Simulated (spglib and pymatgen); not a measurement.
MgInBr$_{3}$ in Pnma

Space group Pnma (No. 62); a = 9.5484 Å, b = 3.9566 Å, c = 15.4548 Å, α = β = γ = 90.00°

```csv
atom,site,symmetry,x,y,z
Mg,4c,.m.,0.1611,0.2500,0.4468
In,4c,.m.,0.0252,0.7500,0.1752
Br,4c,.m.,0.0219,0.2500,0.6006
Br,4c,.m.,0.1740,0.2500,0.0024
Br,4c,.m.,0.2748,0.2500,0.2927
```

Question: List all atoms of the conventional cell.

Answer: 20 atoms, in fractional coordinates:

```
atom       x       y       z
----  ------  ------  ------
Mg    0.1611  0.2500  0.4468
Mg    0.3389  0.7500  0.9468
Mg    0.6611  0.2500  0.0532
Mg    0.8389  0.7500  0.5532
In    0.0252  0.7500  0.1752
In    0.4748  0.2500  0.6752
In    0.5252  0.7500  0.3248
In    0.9748  0.2500  0.8248
Br    0.0219  0.2500  0.6006
Br    0.4781  0.7500  0.1006
Br    0.5219  0.2500  0.8994
Br    0.9781  0.7500  0.3994
Br    0.1740  0.2500  0.0024
Br    0.3260  0.7500  0.5024
Br    0.6740  0.2500  0.4976
Br    0.8260  0.7500  0.9976
Br    0.2252  0.7500  0.7927
Br    0.2748  0.2500  0.2927
Br    0.7252  0.7500  0.7073
Br    0.7748  0.2500  0.2073
```

Coordinates from mp-29483 of the Materials Project (computed, not measured). Analysis: spglib and pymatgen, 0.01 Å.
